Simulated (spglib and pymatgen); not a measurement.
**Na3CrCl6 structure problem**

A powder of Na3CrCl6 is trigonal.

Simulated powder pattern, Cu Kα, λ = 1.54184 Å (kinematic, ideal powder, no thermal factors, no anomalous dispersion; the 18 strongest lines at most, above 1 %, up to 2θ = 90°):

```tsv
2θ (°)	I/Imax (%)
14.80	13
15.08	19
16.81	69
27.01	13
29.85	7.3
30.29	100
38.04	23
40.18	58
41.36	11
46.37	36
46.82	27
53.26	22
56.39	5.7
57.05	8.4
63.00	11
63.86	6.7
69.35	6.4
74.28	9.2
```

**Question.** What lattice and cell parameters give these lines?

**Answer.** Centring P, a = 6.783 Å, b = 6.783 Å, c = 11.974 Å, α = 90.00°, β = 90.00°, γ = 120.00°. Lines: 14.80° (0002), 15.08° (1 0 -1 0), 16.81° (1 0 -1 1), 27.01° (1 0 -1 3), 29.85° (0004), 30.29° (1 1 -2 2)+(2 -1 -1 2), 38.04° (2 0 -2 3), 40.18° (1 1 -2 4)+(2 -1 -1 4), 41.36° (2 1 -3 1)+(3 -1 -2 1), 46.37° (3 0 -3 0), 46.82° (2 1 -3 3)+(3 -1 -2 3), 53.26° (2 -1 -1 6)+(1 1 -2 6), 56.39° (4 -2 -2 2)+(2 2 -4 2), 57.05° (4 -1 -3 1)+(3 1 -4 1), 63.00° (4 -2 -2 4)+(2 2 -4 4), 63.86° (4 0 -4 1), 69.35° (3 -1 -2 7)+(2 1 -3 7), 74.28° (5 -2 -3 3)+(3 2 -5 3). The structure behind the pattern has space group P-31c (No. 163); the lines alone need not fix it.

Coordinates from mp-28360 of the Materials Project (computed, not measured). (spglib and pymatgen; tolerance 0.01 Å.)
